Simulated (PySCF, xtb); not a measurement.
HMoO, SMILES [Mo][OH] (connectivity only; charge and spin as stated), neutral, multiplicity 6.

Harmonic wavenumbers (cm⁻¹) from GFN2-xTB in xtb 6.7.1 at its own minimum, in rising order: 467, 535, 3360.

What does PBE0-D3(BJ)/def2-TZVPD (PySCF) give at its own minimum? (The exact figures need the calculation; the answer reports its results.)

641, 698, 3851. Paired by order, the mean absolute difference is 276 cm⁻¹ and the zero-point energies are 6.2 and 7.4 kcal/mol.
